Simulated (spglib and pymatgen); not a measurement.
# TbB4W: one structure

TbB4W: orthorhombic, a = 6.0384 Å, b = 11.6694 Å, c = 3.6291 Å, α = 90.00°, β = 90.00°, γ = 90.00°.

Compute d for (-2 1 2) and (3 0 -1) and their interplanar angle.

d(-2 1 2) = 1.542 Å, d(3 0 -1) = 1.760 Å, angle between normals 149.2°; both lie in the zone [-1 4 -3].

Compute d for (2 -1 2) and (-2 2 1) and their interplanar angle.

d(2 -1 2) = 1.542 Å, d(-2 2 1) = 2.157 Å, angle between normals 84.8°; both lie in the zone [-5 -6 2].

Compute d for (1 -1 1) and (2 -1 3) and their interplanar angle.

d(1 -1 1) = 3.006 Å, d(2 -1 3) = 1.118 Å, angle between normals 13.0°; both lie in the zone [-2 -1 1].

Structure: Materials Project mp-1191902, relaxed with DFT. Worked out with spglib and pymatgen to 0.01 Å.
